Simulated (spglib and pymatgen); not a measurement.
Space group Pnma (No. 62); a = 13.058 Å, b = 3.537 Å, c = 5.032 Å, α = β = γ = 90.00°

```json
[
 {"atom": "Ni", "site": "4c", "symmetry": ".m.", "x": "0.1141", "y": "0.2500", "z": "0.5021"},
 {"atom": "Ni", "site": "4c", "symmetry": ".m.", "x": "0.0772", "y": "0.2500", "z": "0.0154"},
 {"atom": "Sn", "site": "4c", "symmetry": ".m.", "x": "0.2953", "y": "0.2500", "z": "0.2987"},
 {"atom": "P", "site": "4c", "symmetry": ".m.", "x": "0.0417", "y": "0.7500", "z": "0.2893"}
]
```

In the conventional cell, repeated periodically, the Ni atom at (0.0772, 0.2500, 0.0154) of the first cell is removed; no atom relaxes.

Question: Give the symmetry of the changed crystal and its independent sites.

Answer: Monoclinic, point group m (order 2, from 8), Pearson symbol mP15. (No energy is implied.) Sites in one of the equivalent settings:

Space group Pm (No. 6); a = 5.032 Å, b = 3.537 Å, c = 13.058 Å, α = 90.00°, β = 90.00°, γ = 90.00°

```csv
atom,site,symmetry,x,y,z
Ni,1b,m,0.5021,0.5000,0.1141
Ni,1a,m,0.4979,0.0000,0.8858
Ni,1a,m,0.0021,0.0000,0.3858
Ni,1b,m,0.9979,0.5000,0.6141
Ni,1a,m,0.5154,0.0000,0.4228
Ni,1b,m,0.4846,0.5000,0.5772
Ni,1a,m,0.9846,0.0000,0.9228
Sn,1b,m,0.2987,0.5000,0.2953
Sn,1a,m,0.7013,0.0000,0.7047
Sn,1a,m,0.7987,0.0000,0.2047
Sn,1b,m,0.2013,0.5000,0.7953
P,1a,m,0.2893,0.0000,0.0417
P,1b,m,0.7107,0.5000,0.9583
P,1b,m,0.7893,0.5000,0.4583
P,1a,m,0.2107,0.0000,0.5417
```

Coordinates from mp-504909 of the Materials Project (computed, not measured). Worked out with spglib and pymatgen to 0.01 Å.
